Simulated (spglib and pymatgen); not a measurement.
The cell below is in an arbitrary setting: basis, origin, orientation and order of atoms are not standard.

```cif
data_Cs2F6O18PtS6
_chemical_formula_sum 'Cs2 F6 O18 Pt1 S6'
_space_group_name_H-M_alt 'P 1'
_space_group_IT_number 1
_cell_length_a 9.36697
_cell_length_b 12.26447
_cell_length_c 7.91688
_cell_angle_alpha 49.796
_cell_angle_beta 90.000
_cell_angle_gamma 112.450
loop_
_space_group_symop_operation_xyz
  'x, y, z'
loop_
_atom_site_label
_atom_site_type_symbol
_atom_site_fract_x
_atom_site_fract_y
_atom_site_fract_z
_atom_site_occupancy
Cs1 Cs 0.12036 0.16582 0.36711 1
Cs2 Cs 0.45369 0.83249 0.37392 1
F1 F 0.54384 0.70906 0.10570 1
F2 F 0.99692 0.25598 0.66862 1
F3 F 0.03020 0.95224 0.97236 1
F4 F 0.24010 0.74234 0.07242 1
F5 F 0.33394 0.28926 0.63534 1
F6 F 0.57712 0.04608 0.76868 1
O1 O 0.50444 0.07561 0.45369 1
O2 O 0.73976 0.63838 0.06382 1
O3 O 0.12599 0.82966 0.30287 1
O4 O 0.77855 0.16019 0.97234 1
O5 O 0.97350 0.54642 0.15578 1
O6 O 0.92799 0.92271 0.28735 1
O7 O 0.21057 0.64013 0.88917 1
O8 O 0.60054 0.35994 0.67722 1
O9 O 0.11752 0.83813 0.76870 1
O10 O 0.64605 0.78174 0.74756 1
O11 O 0.06960 0.35819 0.85187 1
O12 O 0.64780 0.31268 0.38952 1
O13 O 0.92624 0.45190 0.58526 1
O14 O 0.45652 0.50763 0.62490 1
O15 O 0.79549 0.16866 0.43817 1
O16 O 0.83428 0.68564 0.35152 1
O17 O 0.36347 0.21658 0.99348 1
O18 O 0.44805 0.49069 0.11614 1
Pt1 Pt 0.78702 0.49916 0.37052 1
S1 S 0.13205 0.69670 0.94825 1
S2 S 0.63953 0.15413 0.49082 1
S3 S 0.93451 0.30162 0.79279 1
S4 S 0.98456 0.84419 0.25022 1
S5 S 0.44199 0.35167 0.74274 1
S6 S 0.58948 0.64665 0.99830 1
```

**Question.** Find the space group, the conventional cell and the occupied Wyckoff positions.

**Answer.** Trigonal, point group 32, Pearson symbol hP33; the primitive cell holds 33 atoms. Sites, in one of the equivalent choices of origin:

Space group P321 (No. 150); a = 9.3670 Å, b = 9.3670 Å, c = 7.9169 Å, α = 90.00°, β = 90.00°, γ = 120.00°

```
atom  site  symmetry       x       y       z
----  ----  --------  ------  ------  ------
Cs      2d       3..  0.3333  0.6667  0.3367
Pt      1a       32.  0.0000  0.0000  0.0000
S       6g         1  0.3450  0.1475  0.2247
O       6g         1  0.0085  0.3390  0.2629
O       6g         1  0.1865  0.1392  0.1675
O       6g         1  0.4235  0.2826  0.3404
F       6g         1  0.4531  0.2099  0.0549
```

Coordinates from mp-622197 of the Materials Project (computed, not measured). Worked out with spglib and pymatgen to 0.01 Å.
